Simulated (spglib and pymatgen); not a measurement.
**Yb(SiAu)2 structure problem**

Yb(SiAu)$_{2}$: tetragonal, a = 4.3682 Å, b = 4.3682 Å, c = 10.0106 Å, α = 90.00°, β = 90.00°, γ = 90.00°.

### Question
Give the spacings of the planes (3 -1 1) and (1 -2 3) and the angle between them.

### Answer
d(3 -1 1) = 1.368 Å, d(1 -2 3) = 1.686 Å, angle between normals 47.7°; both lie in the zone [-1 -8 -5].

### Question
Compute d for (010) and (3 -2 1) and their interplanar angle.

### Answer
d(010) = 4.368 Å, d(3 -2 1) = 1.203 Å, angle between normals 123.4°; both lie in the zone [1 0 -3].

### Question
Give the spacings of the planes (-1 2 -1) and (-1 1 2) and the angle between them.

### Answer
d(-1 2 -1) = 1.917 Å, d(-1 1 2) = 2.629 Å, angle between normals 46.2°; both lie in the zone [531].

Structure: Materials Project mp-16251, relaxed with DFT. Worked out with spglib and pymatgen to 0.01 Å.
